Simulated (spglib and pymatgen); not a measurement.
Space group I4/mcm (No. 140); a = b = 8.107 Å, c = 13.072 Å, α = β = γ = 90.00°

```csv
atom,site,symmetry,x,y,z
Dy,4c,4/m..,0.0000,0.0000,0.0000
Dy,16l,..m,0.3457,0.1543,0.1395
Bi,4a,422,0.0000,0.0000,0.2500
Au,8h,m.2m,0.1380,0.3620,0.0000
```

### Question
Describe the stacking of atomic layers parallel to (110) and the surface mesh of an ideal cut.

### Answer
Surface mesh 8.694 Å × 8.694 Å, angle 97.5°, area 74.94 Å². The stacking repeats (up to a lateral shift) every 5.732 Å. Layers (atoms within 0.1 Å grouped), per mesh:

```csv
layer,height (Å),atoms,gap to next (Å)
1,0.00,Au,0.19
2,0.19,Dy2,1.10
3,1.28,Bi2 Dy2,1.10
4,2.38,Dy2,0.19
5,2.57,Au,1.58
6,4.15,Dy4 Au2,1.58
```

Structure: Materials Project mp-1181507, relaxed with DFT. By spglib and pymatgen, symprec 0.01 Å.
